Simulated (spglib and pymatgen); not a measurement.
Ni$_{2}$P$_{2}$O$_{7}$: monoclinic, a = 6.4006 Å, b = 8.2172 Å, c = 4.4509 Å, α = 90.00°, β = 102.68°, γ = 90.00°.

Question: Compute d for (110) and (-1 -2 3) and their interplanar angle.

Answer: d(110) = 4.972 Å, d(-1 -2 3) = 1.395 Å, angle between normals 102.4°; both lie in the zone [3 -3 -1].

Question: Give the spacings of the planes (3 1 -2) and (-1 0 2) and the angle between them.

Answer: d(3 1 -2) = 1.665 Å, d(-1 0 2) = 2.206 Å, angle between normals 145.5°; both lie in the zone [2 -4 1].

Question: Give the spacings of the planes (321) and (231) and the angle between them.

Answer: d(321) = 1.598 Å, d(231) = 1.764 Å, angle between normals 18.6°; both lie in the zone [-1 -1 5].

Coordinates from mp-18819 of the Materials Project (computed, not measured). Worked out with spglib and pymatgen to 0.01 Å.
